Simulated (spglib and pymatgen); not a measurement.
Rb2HBrO: a form to analyse

The cell below is in an arbitrary setting: basis, origin, orientation and order of atoms are not standard.

```yaml
crystal:
  lattice:
    - [6.67617, -1.92904, 7.14880]
    - [-4.43966, -6.49217, 2.52776]
    - [-5.02720, -2.23324, -7.00523]
  atoms:
    - { symbol: Br, position: [0.86411, 0.36992, 0.60629] }
    - { symbol: Br, position: [0.71523, 0.01880, 0.06241] }
    - { symbol: H, position: [0.87608, 0.35795, 0.12820] }
    - { symbol: H, position: [0.70326, 0.03077, 0.54050] }
    - { symbol: O, position: [0.84985, 0.88418, 0.72548] }
    - { symbol: O, position: [0.72949, 0.50454, 0.94322] }
    - { symbol: Rb, position: [0.32476, 0.90927, 0.40626] }
    - { symbol: Rb, position: [0.25458, 0.47945, 0.26244] }
    - { symbol: Rb, position: [0.33310, 0.90093, 0.99615] }
    - { symbol: Rb, position: [0.24624, 0.48779, 0.67255] }
```

**Question.** Determine the space group and list the independent atoms.

**Answer.** Monoclinic, point group 2/m, Pearson symbol mP10; the primitive cell holds 10 atoms. Sites, in one of the equivalent choices of origin:

Space group P2₁/m (No. 11); a = 6.941 Å, b = 4.479 Å, c = 8.907 Å, α = γ = 90.00°, β = 108.00°

| atom | site | symmetry | x | y | z |
|---|---|---|---|---|---|
| Rb | 2e | m | 0.2851 | 0.2500 | 0.0368 |
| Rb | 2e | m | 0.2934 | 0.2500 | 0.6184 |
| H | 2e | m | 0.8364 | 0.2500 | 0.2074 |
| Br | 2e | m | 0.1756 | 0.7500 | 0.3025 |
| O | 2e | m | 0.6898 | 0.2500 | 0.1690 |

The structure is the DFT-relaxed one (GGA, GGA+U or r2SCAN) of Materials Project entry mp-24007. By spglib and pymatgen, symprec 0.01 Å.
